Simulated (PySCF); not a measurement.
Gas-phase reaction: H3SiCCH + 2 HCl → (CH3)2SiCl2

Method: PySCF energies (xtb for GFN2) plus ideal-gas RRHO corrections (1 bar). † marks an energy on the PBE0/def2-TZVP geometry and frequencies; other levels use their own. 6-31G* has spherical d functions here. All species are closed-shell singlets. B3LYP is the form with VWN-RPA correlation. The harmonic model lacks anharmonicity and excited electronic states, which grow with temperature; levels with a mode under 35 cm⁻¹ are left out. Internal rotation in (CH3)2SiCl2 is treated as a harmonic vibration of one conformer, which makes the entropy rough.

```csv
level,"ΔE electronic, kJ","ΔH°(298 K), kJ","ΔS°(298 K), J/K","ΔG°(1200 K), kJ"
B3LYP/6-31G*,-569,-522,-282,-181
BLYP/def2-TZVP†,-498,-453,-282,-113
GFN2-xTB,-465,-411,-271,-80
PBE/def2-TZVP†,-565,-520,-282,-181
PBE0/def2-TZVP,-590,-546,-282,-206
```
ΔH° is lowest at PBE0/def2-TZVP and highest at GFN2-xTB. No reference value is set beside these.
